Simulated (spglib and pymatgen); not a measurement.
Space group Amm2 (No. 38); a = 8.253 Å, b = 4.925 Å, c = 8.668 Å, α = β = γ = 90.00°

```json
[
 {"atom": "Zr", "site": "4c", "symmetry": ".m.", "x": "0.1894", "y": "0.0000", "z": "0.6656"},
 {"atom": "Zr", "site": "4c", "symmetry": ".m.", "x": "0.3148", "y": "0.0000", "z": "0.3333"},
 {"atom": "Cr", "site": "4d", "symmetry": "m..", "x": "0.0000", "y": "0.2453", "z": "0.4161"},
 {"atom": "Fe", "site": "2a", "symmetry": "mm2", "x": "0.0000", "y": "0.0000", "z": "0.1693"},
 {"atom": "Fe", "site": "4e", "symmetry": "m..", "x": "0.5000", "y": "0.2502", "z": "0.0831"},
 {"atom": "Fe", "site": "2b", "symmetry": "mm2", "x": "0.5000", "y": "0.5000", "z": "0.3334"},
 {"atom": "Fe", "site": "4c", "symmetry": ".m.", "x": "0.2484", "y": "0.0000", "z": "0.0006"}
]
```

Question: What layers does a cut along (110) meet, and what is the surface unit cell?

Answer: Surface mesh 8.668 Å × 9.610 Å, angle 90.0°, area 83.30 Å². The stacking repeats (up to a lateral shift) every 2.114 Å. Layers (atoms within 0.1 Å grouped), per mesh:

| layer | height (Å) | atoms | gap to next (Å) |
|---|---|---|---|
| 1 | 0.00 | Fe2 | 0.79 |
| 2 | 0.79 | Zr2 | 0.27 |
| 3 | 1.06 | Cr2 Fe4 | 0.27 |
| 4 | 1.32 | Zr2 | 0.79 |

Structure: Materials Project mp-1215712, relaxed with DFT. (spglib and pymatgen; tolerance 0.01 Å.)
